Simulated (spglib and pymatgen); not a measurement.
Simulated powder pattern, Cu Kα, λ = 1.54184 Å (kinematic, ideal powder, no thermal factors, no anomalous dispersion; the 14 strongest lines at most, above 1 %, up to 2θ = 90°):

```tsv
2θ (°)	I/Imax (%)
10.37	100
16.98	61
17.06	88
21.64	25
23.21	42
25.55	30
27.62	8.3
28.85	8.8
31.51	10
32.02	8.6
32.61	11
32.71	9.6
35.38	12
38.97	14
```

Question: Pick the candidate that matches the pattern.
A) Ca(BH4)2, P4₂/m (No. 84), a = b = 6.9789 Å, c = 4.3620 Å, α = β = γ = 90.00°
B) LuCrB4, Pbam (No. 55), a = 5.8704 Å, b = 11.3451 Å, c = 3.3935 Å, α = β = γ = 90.00°
C) Cr(B3H8)2, P-1 (No. 2), a = 4.4752 Å, b = 5.8843 Å, c = 8.9892 Å, α = 105.93°, β = 92.45°, γ = 111.62°
D) Mn(BH4)2, P-4n2 (No. 118), a = b = 5.5999 Å, c = 5.9529 Å, α = β = γ = 90.00°

Answer: C, Cr(B3H8)2, P-1 (No. 2), a = 4.4752 Å, b = 5.8843 Å, c = 8.9892 Å, α = 105.93°, β = 92.45°, γ = 111.62°

Other candidates: Mn(BH4)2, DFT-relaxed, Materials Project mp-1190456; LuCrB4, DFT-relaxed, Materials Project mp-1190663; Ca(BH4)2, DFT-relaxed, Materials Project mp-1181812.

Structure: Materials Project mp-567148, relaxed with DFT. Worked out with spglib and pymatgen to 0.01 Å.
